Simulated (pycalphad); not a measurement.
## Effect of Al content in Ce-Al

CALPHAD calculation (pycalphad, COST 507 light-alloy database (1999)), 1 atm. The database dates from 1999; later assessments differ in places, in temperatures and in the compounds included. Amounts are mole fractions of atoms.

```
alloy              liquidus (K)  first solid  solidus (K)               phases at 700 K
-----------------  ------------  -----------  -----------  ----------------------------
Ce-16.03Al (at.%)           886    AL_CEND3H          857   AL_CEND3H 0.64, FCC_A1 0.36
Ce-32.05Al (at.%)          1025      AL_CEND          941  AL_CEND3H 0.72, AL_CEND 0.28
Ce-48.08Al (at.%)          1528     AL2_CEND          941  AL_CEND 0.92, AL_CEND3H 0.08
Ce-64.1Al (at.%)           1748     AL2_CEND         1115   AL2_CEND 0.85, AL_CEND 0.15
Ce-96.15Al (at.%)           ___          ___          ___                           ___
```

**Question.** Complete the blanks.

**Answer.** 
- Ce-96.15Al (at.%), liquidus (K): 977
- Ce-96.15Al (at.%), first solid: AL11_CEND3L
- Ce-96.15Al (at.%), solidus (K): 897
- Ce-96.15Al (at.%), phases at 700 K: FCC_A1 0.82, AL11_CEND3L 0.18

Database names, with the compositions (at.%) that they take in these runs: AL_CEND3H: Ce 75 Al 25; AL_CEND: Ce 50 Al 50; AL2_CEND: Al 67 Ce 33; AL11_CEND3L: Al 79 Ce 21. FCC_A1 is fcc.
